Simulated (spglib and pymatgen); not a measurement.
Space group I4/mmm (No. 139); a = 3.8779 Å, b = 3.8779 Å, c = 9.2293 Å, α = 90.00°, β = 90.00°, γ = 90.00°

```tsv
atom	site	symmetry	x	y	z
Yb	2a	4/mmm	0.0000	0.0000	0.0000
Ni	4d	-4m2	0.0000	0.5000	0.2500
P	4e	4mm	0.0000	0.0000	0.3777
```

Task: List all atoms of the conventional cell.

Result: 10 atoms, in fractional coordinates:

| atom | x | y | z |
|---|---|---|---|
| Yb | 0.0000 | 0.0000 | 0.0000 |
| Yb | 0.5000 | 0.5000 | 0.5000 |
| Ni | 0.0000 | 0.5000 | 0.2500 |
| Ni | 0.0000 | 0.5000 | 0.7500 |
| Ni | 0.5000 | 0.0000 | 0.2500 |
| Ni | 0.5000 | 0.0000 | 0.7500 |
| P | 0.0000 | 0.0000 | 0.3777 |
| P | 0.0000 | 0.0000 | 0.6223 |
| P | 0.5000 | 0.5000 | 0.1223 |
| P | 0.5000 | 0.5000 | 0.8777 |

Structure: Materials Project mp-570412, relaxed with DFT. (spglib and pymatgen; tolerance 0.01 Å.)
